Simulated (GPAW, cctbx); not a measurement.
# What do these deviations say about the bonding?

TlRhS2, P3m1 (no. 156), a = 3.7439 Å, b = 3.7439 Å, c = 7.9411 Å, α = 90.00°, β = 90.00°, γ = 120.00°.

```csv
atom,mult.,x,y,z
Tl1,1,0,0,0.8287
Rh1,1,1/3,2/3,0.3347
S1,1,2/3,1/3,0.4316
S2,1,1/3,2/3,0.0525
```

The cell comes from substitution in a known structure type and wasn't matched to any measured phase.

Absolute values of the static structure factors of the conventional cell from DFT (PBE, GPAW) against free spherical atoms, in electrons:

```csv
hkl,d (Å),free atoms,crystal
001,7.941,26.23,26.21
002,3.971,108.00,107.80
100,3.242,52.76,52.67
101,3.002,82.66,82.50
1 0 -1,3.002,111.77,111.84
003,2.647,40.52,40.63
102,2.511,59.43,59.44
1 0 -2,2.511,57.99,58.02
103,2.050,88.97,88.92
1 0 -3,2.050,92.60,92.48
```

**Question.** Which way does charge move, and which reflections show it best?

Project each element's phase sum on the total phase. |F| rises if density moves to atoms that scatter in phase and falls if it moves to atoms that scatter against it; the rule is for low angles, since changes of shape take over beyond. Where all elements are in phase the terms compete, and the compactness of the donor's and the acceptor's density matters too.

| hkl | Tl in phase | Rh in phase | S in phase | change (e) | (%) |
| --- | --- | --- | --- | --- | --- |
| 001 | +1.0 | -1.0 | -0.6 | -0.01 | -0.1 |
| 002 | +1.0 | +1.0 | -0.4 | -0.20 | -0.2 |
| 100 | +0.8 | +0.2 | -0.8 | -0.09 | -0.2 |
| 101 | +1.0 | +0.8 | -1.2 | -0.16 | -0.2 |
| 1 0 -1 | +1.0 | +0.6 | +1.5 | +0.07 | +0.1 |
| 003 | +0.8 | -0.7 | +1.0 | +0.11 | +0.3 |
| 102 | +1.0 | -0.4 | +0.6 | +0.01 | 0.0 |
| 1 0 -2 | +0.9 | +0.1 | -0.4 | +0.02 | 0.0 |

Low-angle reflections that set elements apart and change by more than 0.05 e: 002, 100, 101 and 003 (001, 102 and 1 0 -2 hardly move and tell little). The signs fit a gain of density on S and a loss on Tl and Rh. The best witness is 003, +0.3 %, where S enters with +1.0. The real-space density agrees: Voronoi charges Tl +0.17, Rh +0.16, S -0.17 e. The shortest bond, Rh–S, has Δρ = +0.11 e/Å³ at its midpoint, a covalent bond charge.

Run times and hardware (TlRhS2), on shared hosts:

| program | run | level | atoms | k-mesh | cutoff | hardware | wall time |
| --- | --- | --- | --- | --- | --- | --- | --- |
| GPAW | relaxation | PBE | 4 | 4×4×2 | 570 eV | 4 MPI ranks of Intel Xeon Platinum 8375C at 2.90GHz (Ice Lake) | 97 s |
| GPAW | SCF and density | PBE | 4 | 6×6×3 | 450 eV | 4 MPI ranks of Intel Xeon Platinum 8375C at 2.90GHz (Ice Lake) | 9.8 s |
| cctbx | structure factors | – | – | – | – | 1 thread of Intel Xeon Platinum 8375C at 2.90GHz (Ice Lake) | 0.24 s |

Each time is that of one step. Some steps read the files of earlier runs, which need not all be listed here.

[Outputs are excerpts: Python notices, other lines and further rows are left out; steps that failed or that the build refused (PBEsol, TPSS) are not shown.]

[Logs are printed without paths, hosts, clocks, repeated set-up lines and the standing remarks that a program may print on its own settings, such as how far it seeks lower states.]
